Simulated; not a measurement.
LaB6 (CaB6 type), cell La8B48, begun in the crystal structure [in the run: it stayed crystalline; mean temperature 2771 K (target 2740 K)]; MD at a mean temperature of 2771 K and a mean pressure of 1.0 GPa, 2.7 ps sampled (in preparation the cell's shape was held), k-points: one point, (1/4, 1/4, 1/4), no spin polarisation or spin-orbit coupling.

Prepared at the same level. The single k-point off the zone centre breaks the cell's symmetry and adds a spurious shear stress. The cell wasn't fully relaxed to the target pressure: the run's mean is 1.0 GPa. On the run's last frame a denser k-mesh moved the forces by 0.060 eV/Å rms, the static pressure by 0.04 GPa and the free energy by 3 meV/atom, which is about how far such values are converged. Warnings of the run: stress scf threshold loose, symmetry auto disabled.

**Question.** Estimate the first peak of g(B-B); volume per atom that PBE returns for this input.

**Answer.** 
* **first peak of g(B-B)**: 1.74 Å, height 4.0
* **volume per atom**: 11.1 Å³
